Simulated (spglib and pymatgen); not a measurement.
The cell below is in an arbitrary setting: basis, origin, orientation and order of atoms are not standard.

```cif
data_Ga24Ni2Pr4
_chemical_formula_sum 'Ga24 Ni2 Pr4'
_space_group_name_H-M_alt 'P 1'
_space_group_IT_number 1
_cell_length_a 16.80759
_cell_length_b 16.80760
_cell_length_c 17.86267
_cell_angle_alpha 160.209
_cell_angle_beta 45.793
_cell_angle_gamma 150.518
loop_
_space_group_symop_operation_xyz
  'x, y, z'
loop_
_atom_site_label
_atom_site_type_symbol
_atom_site_fract_x
_atom_site_fract_y
_atom_site_fract_z
_atom_site_occupancy
Ga1 Ga 0.30197 0.12183 0.78316 1
Ga2 Ga 0.38483 0.85011 0.93968 1
Ga3 Ga 0.88483 0.70469 0.29426 1
Ga4 Ga 0.80197 0.12373 0.28506 1
Ga5 Ga 0.52927 0.34913 0.43870 1
Ga6 Ga 0.46861 0.79037 0.45170 1
Ga7 Ga 0.29466 0.61452 0.02680 1
Ga8 Ga 0.88385 0.70371 0.43870 1
Ga9 Ga 0.80007 0.61993 0.78316 1
Ga10 Ga 0.81708 0.13694 0.54922 1
Ga11 Ga 0.30007 0.61803 0.28126 1
Ga12 Ga 0.23941 0.05927 0.29426 1
Ga13 Ga 0.31708 0.63694 0.54922 1
Ga14 Ga 0.73941 0.91385 0.64884 1
Ga15 Ga 0.96671 0.28467 0.44790 1
Ga16 Ga 0.96861 0.78847 0.94980 1
Ga17 Ga 0.46671 0.28657 0.94980 1
Ga18 Ga 0.47402 0.79388 0.70616 1
Ga19 Ga 0.97402 0.29388 0.70616 1
Ga20 Ga 0.95160 0.27146 0.18374 1
Ga21 Ga 0.02927 0.49455 0.08412 1
Ga22 Ga 0.45160 0.77146 0.18374 1
Ga23 Ga 0.79466 0.11452 0.02680 1
Ga24 Ga 0.38385 0.55829 0.79328 1
Ni1 Ni 0.63434 0.45420 0.86648 1
Ni2 Ni 0.13434 0.95420 0.86648 1
Pr1 Pr 0.38766 0.20752 0.61980 1
Pr2 Pr 0.88102 0.70088 0.11316 1
Pr3 Pr 0.38102 0.20088 0.11316 1
Pr4 Pr 0.88766 0.70752 0.61980 1
```

Problem. Determine the space group and list the independent atoms.

Solution. Tetragonal, point group 4/mmm, Pearson symbol tP30; the primitive cell holds 30 atoms. Sites, in one of the equivalent choices of origin:

Space group P4/nbm, origin choice 1 (No. 125); a = b = 6.048 Å, c = 15.682 Å, α = β = γ = 90.00°

```json
[
 {"atom": "Pr", "site": "4h", "symmetry": "2.mm", "x": "0.0000", "y": "0.5000", "z": "0.2467"},
 {"atom": "Ga", "site": "4g", "symmetry": "4..", "x": "0.0000", "y": "0.0000", "z": "0.1827"},
 {"atom": "Ga", "site": "4g", "symmetry": "4..", "x": "0.0000", "y": "0.0000", "z": "0.3397"},
 {"atom": "Ga", "site": "8m", "symmetry": "..m", "x": "0.2510", "y": "0.2490", "z": "0.0833"},
 {"atom": "Ga", "site": "8m", "symmetry": "..m", "x": "0.1773", "y": "0.3227", "z": "0.4278"},
 {"atom": "Ni", "site": "2c", "symmetry": "-42m", "x": "0.0000", "y": "0.5000", "z": "0.0000"}
]
```

Coordinates from mp-1194385 of the Materials Project (computed, not measured). (spglib and pymatgen; tolerance 0.01 Å.)
